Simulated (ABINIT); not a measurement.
Band structure of MgGa (P4/mmm, 2 atoms in the cell).

```
MgGa
1.0
    3.03055     0.00000     0.00000
    0.00000     3.03055     0.00000
    0.00000     0.00000     3.98797
Mg Ga
1 1
Cartesian
  1.51527   1.51527   1.99398
  0.00000   0.00000   0.00000
```

Method: PBEsol, norm-conserving pseudopotentials (PseudoDojo nc-sr-04 PBEsol standard) (plane waves; ABINIT 10.0.3).

Settings: pseudos = [Mg.upf, Ga.upf]; ecut = 42 Ha; ixc = -116133; occopt = 3; tsmear = 0.00183747 Ha; ngkpt = 7 7 6; nshiftk = 1; shiftk = 0 0 0; potentials = PseudoDojo nc-sr-04 PBEsol standard; kptopt = 1; nstep = 100; tolvrs1 = 1e-12; ndtset = 2.

The starting cell comes from a database of computed structures (which also holds hypothetical and non-ambient phases and stackings), without a prior relaxation at this level.

Levels in eV from the Fermi level, bands 8 to 15:
| point | 8 | 9 | 10 | 11 | 12 | 13 | 14 | 15 |
|---|---|---|---|---|---|---|---|---|
| Γ | -14.60 | -14.54 | -9.88 | -0.81 | 1.03 | 5.54 | 5.54 | 6.94 |
| X | -14.59 | -14.56 | -6.47 | -4.78 | 2.06 | 4.40 | 4.90 | 5.31 |
| M | -14.59 | -14.45 | -3.03 | -1.88 | -1.88 | 1.36 | 5.26 | 7.54 |
| Z | -14.60 | -14.54 | -8.41 | -6.11 | 6.61 | 6.61 | 8.45 | 9.88 |
| R | -14.59 | -14.54 | -5.15 | -3.33 | -2.86 | -0.72 | 9.46 | 12.34 |
| A | -14.56 | -14.45 | -1.60 | -0.54 | -0.54 | 0.45 | 1.98 | 1.98 |

Bands cross the Fermi level along this path, so the cell is metallic at this level.
